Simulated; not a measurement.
A self-consistent single point of CrO₂ (Cmm2, 6 atoms in the cell) with the unnamed code.

Method: PBEsol, default PAW files made with PBE (plane waves; the unnamed code).

```
CELL_PARAMETERS angstrom
      4.44210     0.00000     0.00000
      0.00000     4.44210     0.00000
      0.00000     0.00000     2.93460
ATOMIC_POSITIONS crystal
  Cr 0.00000 0.00000 0.01704
  Cr 0.50000 0.50000 0.50000
  O  0.30300 0.30300 0.00000
  O  0.80300 0.19700 0.50000
  O  0.19700 0.80300 0.50000
  O  0.69700 0.69700 0.00000
```
Moments meant for the start (each program seeds them in its own way; μB, in the order of the atoms Cr Cr O O O O): 2.5 2.5 0.0 0.0 0.0 0.0.

Reference input (self-consistent single point, DFT, PBEsol, plane waves, default PAW files made with PBE): basis.ecutwfc = 30.9 Ry; kpoints.mp_grid.grid = 5 5 7; hamiltonian.xc = pbesol; hamiltonian.pseudopotentials = {kind: paw} (the program's default PAW files); magnetization.spin_polarized = true; scf.occupations.method = fermi_dirac; scf.occupations.width = 0.0073 Ry. This run's input differs from it in these lines:

Input for the unnamed code:
```diff
@@ -16,3 +16,3 @@
 kpoints:
-  mp_grid: { grid: [5, 5, 7] }
+  mp_grid: { grid: [8, 8, 12] }
 hamiltonian:
@@ -23,3 +23,3 @@
 scf:
-  occupations: { method: fermi_dirac, width: 0.0073 Ry }
+  occupations: { method: gaussian, width: 0.022 Ry }
 output:
```

Output (repeated stretches shortened):

```
SCF iter   1: F=—  HF=-8944.021128 eV  |F-HF|=—  |Δ(HF+E_count)|=         —  Δρ=4.26e-2 (↑4.26e-2 ↓3.89e-2)  dr2=2.16e0  dr2_m=2.69e-1  M=3.998 μB ∫|m|=4.342 μB  β_m=0.30  ethr=3.10e-3  ⟨swp⟩=4.5  Hψ=31978  notcnv=0
Mixer restart at iter 1: flushing history
all-band conjugate gradients solve this SCF's bands
preconditioner: auto → Kerker (q_TF=auto, 2.680 Å⁻¹)
spin=Collinear: Kerker preconditioning applied to the charge; magnetization (m = ρ↑ − ρ↓) channel mixes plain (no charge-response kernel on spin).
   [... lines left out ...]
SCF iter  18: F=—  HF=-8943.304742 eV  |F-HF|=—  |Δ(HF+E_count)|=   1.61e-8  Δρ=9.52e-6 (↑9.52e-6 ↓2.84e-6)  dr2=7.70e-8  dr2_m=8.53e-9  M=4.000 μB ∫|m|=4.613 μB  β_m=0.88  ethr=1.93e-10  ⟨swp⟩=1.0  Hψ=10290  notcnv=0  defer=272
SCF iter  19: F=-8943.304742 eV  HF=-8943.304742 eV  |F-HF|=2.70e-8  |Δ(HF+E_count)|=   5.75e-9  Δρ=4.94e-6 (↑4.94e-6 ↓1.39e-6)  dr2=2.81e-8  dr2_m=2.24e-9  M=4.000 μB ∫|m|=4.613 μB  ethr=1.48e-10  ⟨swp⟩=6.6  Hψ=34250  notcnv=0
SCF 1 converged in 19 iterations: F = -8943.304742 eV  dr2 = 2.81e-8
Magnetization: 3.9998 μB (27.9999 up, 24.0001 down)
Absolute magnetization: 4.6136 μB (∫|ρ↑−ρ↓|, with the PAW one-centre terms)
Spin contamination: 0.1109 ħ² per cell (⟨S²⟩ above its minimum at these occupations)
Per-site moments (μB) at R_I (Å): [(1.7131219153177726, 0.7761489858466771), (1.7392583109833657, 0.785181232201373), (-0.06579991036403858, 0.7854520692516824), (-0.06538004552847465, 0.7761489858466771), (-0.06538004552847458, 0.7761489858466771), [...]
Free energy (F): -8943.304742 eV
Internal energy: -8943.225441 eV  (E = F + TS)
E sigma→0 (E₀):  -8943.265091 eV
Entropy (-TS):   -0.079300 eV (-13.217 meV/atom)
Fermi energy:    10.451215 eV
--- Forces (eV/Å), atoms counted from 1 ---
  atom   1  Cr    -0.00000000    -0.00000000    -0.47404865
   [... lines left out ...]
  atom   6  O     -0.09550096    -0.09550096     0.06275963
--- Stress (GPa, compression-positive) ---
       -8.367744      -0.218765      -0.000000
       -0.218765      -8.367744      -0.000000
       -0.000000       0.000000     -11.592067
  P = ⅓ Tr σ = -9.4425 GPa (-94.425 kbar)
  The stress holds the Pulay correction. Without it, at fixed plane waves, as pw.x and ABINIT print it: P = -10.3953 GPa
```

The run converged in 19 iterations. Against the reference run the free energy falls by 1.8 meV/atom, the pressure moves little (-9.45 to -9.44 GPa), the largest force goes from 0.485 to 0.474 eV/Å and the size of the net moment stays at 0.67 μB/atom.

The starting cell has typed, rounded lattice constants, without a prior relaxation at this level. Its lattice was rescaled by up to half a per cent. One atom was moved a little off its site on purpose. The magnetic order is the one reached from the typed start; others were not searched systematically. With a pressure of about -9 GPa the cell is away from its equilibrium volume at this level. The unnamed code's pressure includes its estimate of the finite-basis (Pulay) stress. Without the estimate this run gives -10.40 GPa.

Cost on one core of a shared machine: roughly 2 min.
